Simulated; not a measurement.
Input for the program: R-CCSD(T)/cc-pV(D+d)Z on C2H6AlF (SMILES C[CH2][AlH][F]), a point of a torsion scan. Files ending in .json are basis or fitting sets from the Basis Set Exchange.

Input for the program:
```yaml
crystal:
  periodic: [false, false, false]
  atoms:
    - {symbol: C, position_ang: [-0.90928694, 0.68029168, -0.33849309]}
    - {symbol: C, position_ang: [-0.45992581, -0.60166996, 0.38510049]}
    - {symbol: Al, position_ang: [-2.08678947, -1.73199668, 0.64616906]}
    - {symbol: F, position_ang: [-2.18567176, -3.15610767, 1.47280400]}
    - {symbol: H, position_ang: [-1.02311482, 1.50064705, 0.36653286]}
    - {symbol: H, position_ang: [-1.87133010, 0.53224426, -0.83654758]}
    - {symbol: H, position_ang: [-0.18745795, 0.99018431, -1.09228351]}
    - {symbol: H, position_ang: [0.09711578, -0.35417583, 1.29547354]}
    - {symbol: H, position_ang: [0.26511383, -1.14040303, -0.24185947]}
    - {symbol: H, position_ang: [-3.41523631, -1.30837566, 0.01427389]}
basis:
  gaussian:
    orbitals: cc-pV_D+d_Z.json
magnetization: {spin_polarized: false}
correlation: {method: ccsd_t, electrons: outside_noble_gas}
scf: {lower_state_search: off}
```

The head of its log:

```
WARN dft: RAYON_NUM_THREADS=1 ignored (pool sized by the plan → 1); use --threads N
Functional definition: HF
these checks for a lower state are left out or cut short: stability, starts, cluster_reference, orbital_swaps, neighbouring_geometries, increment
integrals: 0.11 GiB planned
894 factors; integrals over basis functions are off by at most 1.1e-3 eV
mean field: 0.23 GiB planned
mean field evaluation 1: about -11443.6058 eV, gradient 3.7e1 eV
mean field evaluation 2: about -11443.6827 eV, gradient 3.7e1 eV
mean field evaluation 4: about -11446.7478 eV, gradient 3.0e0 eV
mean field evaluation 8: about -11446.7862 eV, gradient 1.8e-1 eV
mean field -11446.78639092 eV, -420.6616409558 hartree, gradient 7.0e-6 eV, S^2 0.000000; 0 other end points of the search recorded, 0 dependent functions left out
8 core orbitals not correlated
reference -11446.78639092 eV, -420.6616409558 hartree; 12, 12 occupied and 75, 75 virtual orbitals, 894 factors
```

Task: What total energy does the run end on?

Result: -421.2627 hartree (reference determinant -420.6616, T1 diagnostic 0.011).
